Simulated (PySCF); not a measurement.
Gas-phase reaction: H₂CSiH₂ + C₃H₄ (propyne) ⇌ (CH₃)₂Si + C₂H₂ (acetylene)

Energies from PySCF, thermal terms from the rigid-rotor harmonic-oscillator model, ideal gas at 1 bar. † marks an energy on the PBE0/def2-TZVP geometry and frequencies; other levels use their own. 6-31G* has spherical d functions here. All species are closed-shell singlets. H₂CSiH₂, (CH₃)₂Si: computed as isolated molecules; such fragments, hydroxides, amides, oligomers or adducts are transient or little studied in the gas.

```
level            ΔH°(298 K), kJ
---------------  --------------
HF/6-31G*                   -17
PBE/def2-SVP         (withheld)
PBE/def2-TZVP†       (withheld)
PBE0/def2-QZVP†               1
PBE0/def2-SVP†       (withheld)
PBE0/def2-TZVP                3
```

Q: Complete the blanks.

A: 
- PBE/def2-SVP, ΔH°(298 K), kJ: 14
- PBE/def2-TZVP†, ΔH°(298 K), kJ: 8
- PBE0/def2-SVP†, ΔH°(298 K), kJ: 6
